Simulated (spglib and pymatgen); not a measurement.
ErZnGa structure problem

```cif
data_Er2Ga2Zn2
_chemical_formula_sum 'Er2 Zn2 Ga2'
_space_group_name_H-M_alt 'P63mc'
_space_group_IT_number 186
_space_group_name_Hall 'P 6c -2c'
_cell_length_a 4.35070
_cell_length_b 4.35070
_cell_length_c 7.05291
_cell_angle_alpha 90.000
_cell_angle_beta 90.000
_cell_angle_gamma 120.000
loop_
_atom_site_label
_atom_site_type_symbol
_atom_site_symmetry_multiplicity
_atom_site_Wyckoff_symbol
_atom_site_fract_x
_atom_site_fract_y
_atom_site_fract_z
_atom_site_occupancy
Er1 Er 2 a 0.00000 0.00000 0.49979 1
Zn1 Zn 2 b 0.66667 0.33333 0.21007 1
Ga1 Ga 2 b 0.33333 0.66667 0.28394 1
```

### Question
Which lines does a powder of this crystal give with Fe Kα radiation (λ = 1.93735 Å)?

### Answer
Simulated powder pattern, Fe Kα, λ = 1.93735 Å (kinematic, ideal powder, no thermal factors, no anomalous dispersion; the 30 strongest lines at most, above 1 %, up to 2θ = 90°):

| 2θ (°) | I/Imax (%) | hkl |
|---|---|---|
| 29.80 | 22 | (1 0 -1 0) |
| 33.89 | 3.1 | (1 0 -1 1) |
| 44.20 | 100 | (1 0 -1 2) |
| 52.88 | 55 | (1 1 -2 0) |
| 58.11 | 5.4 | (1 0 -1 3) |
| 61.89 | 3.4 | (2 0 -2 0) |
| 63.09 | 1.2 | (1 1 -2 2) |
| 66.65 | 6.2 | (0004) |
| 71.32 | 26 | (2 0 -2 2) |
| 74.68 | 6.9 | (1 0 -1 4) |
| 82.43 | 2.0 | (2 0 -2 3) |
| 85.72 | 3.1 | (2 1 -3 0) |

Coordinates from mp-1018694 of the Materials Project (computed, not measured). By spglib and pymatgen, symprec 0.01 Å.
